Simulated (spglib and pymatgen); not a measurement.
LuZnPt: a form to analyse

Space group Pnma (No. 62); a = 6.8277 Å, b = 3.9821 Å, c = 8.1249 Å, α = β = γ = 90.00°

```
atom  site  symmetry       x       y       z
----  ----  --------  ------  ------  ------
Lu      4c       .m.  0.0497  0.2500  0.6828
Zn      4c       .m.  0.1299  0.2500  0.0622
Pt      4c       .m.  0.2445  0.2500  0.3739
```

Q: Which reflections appear in the electron diffraction pattern down [1 -1 0]?

A: one of each Friedel pair, out to 0.63 1/Å (kinematic intensities, thin crystal, no double diffraction; above 0.5 % of the strongest):

| hkl | g (1/Å) | d (Å) | I (%) |
|---|---|---|---|
| 002 | 0.246 | 4.062 | 17 |
| 111 | 0.316 | 3.168 | 30 |
| 1 1 -1 | 0.316 | 3.168 | 30 |
| 112 | 0.381 | 2.625 | 79 |
| 1 1 -2 | 0.381 | 2.625 | 79 |
| 113 | 0.470 | 2.128 | 100 |
| 1 1 -3 | 0.470 | 2.128 | 100 |
| 004 | 0.492 | 2.031 | 90 |
| 114 | 0.572 | 1.749 | 16 |
| 1 1 -4 | 0.572 | 1.749 | 16 |
| 220 | 0.581 | 1.720 | 4.7 |
| 221 | 0.594 | 1.683 | 3.5 |
| 2 2 -1 | 0.594 | 1.683 | 3.5 |
| 222 | 0.631 | 1.584 | 12 |
| 2 2 -2 | 0.631 | 1.584 | 12 |

Coordinates from mp-1210625 of the Materials Project (computed, not measured). Worked out with spglib and pymatgen to 0.01 Å.
